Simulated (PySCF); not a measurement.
Gas-phase reaction: 3 C4H8 (isobutene) → 2 C4H6 (butadiene) + 2 C2H6

Method: PySCF energies plus ideal-gas RRHO corrections (1 bar). 'Table' is the NASA 1993 thermochemical table (part measured, part estimated). † marks an energy on the PBE0/def2-TZVP geometry and frequencies; other levels use their own. MP2 freezes the core. 6-31G* has spherical d functions here. All species are closed-shell singlets. B3LYP is the form with VWN-RPA correlation. MP2 isn't extrapolated to the basis-set limit; its ΔH°(298 K) is 121.1 kJ in def2-SVP and 116.7 kJ in def2-TZVPP. The harmonic model lacks anharmonicity and excited electronic states, which grow with temperature; levels with a mode under 35 cm⁻¹ are left out. Internal rotation in C4H8 (isobutene), C4H6 (butadiene), C2H6 is treated as a harmonic vibration of one conformer, which makes the entropy rough.

ΔH° and ΔS° at 298 K: table 104 kJ, 136 J/K; B3LYP/6-31G* 89 kJ, 140 J/K; HF/def2-TZVP† 73 kJ, 139 J/K; MP2/def2-SVP† 121 kJ, 139 J/K.

With the heat capacities included, give log10 K at 500, 600, 1000, 1400, 1600 K for each.


```json
[
 {"T (K)": "500", "table": "-3.7", "B3LYP/6-31G*": "-2.1", "HF/def2-TZVP†": "-0.4", "MP2/def2-SVP†": "-5.4"},
 {"T (K)": "600", "table": "-1.8", "B3LYP/6-31G*": "-0.6", "HF/def2-TZVP†": "0.8", "MP2/def2-SVP†": "-3.4"},
 {"T (K)": "1000", "table": "1.9", "B3LYP/6-31G*": "2.4", "HF/def2-TZVP†": "3.2", "MP2/def2-SVP†": "0.7"},
 {"T (K)": "1400", "table": "3.6", "B3LYP/6-31G*": "3.5", "HF/def2-TZVP†": "4.1", "MP2/def2-SVP†": "2.3"},
 {"T (K)": "1600", "table": "4.1", "B3LYP/6-31G*": "3.9", "HF/def2-TZVP†": "4.4", "MP2/def2-SVP†": "2.8"}
]
```
Ten kJ in ΔG° is worth 1.04 decades in K at 500 K and 0.33 at 1600 K. Holding ΔH° and ΔS° at their 298 K values would give 3.7 (table), 4.4 (B3LYP/6-31G*), 4.9 (HF/def2-TZVP†) at 1600 K.
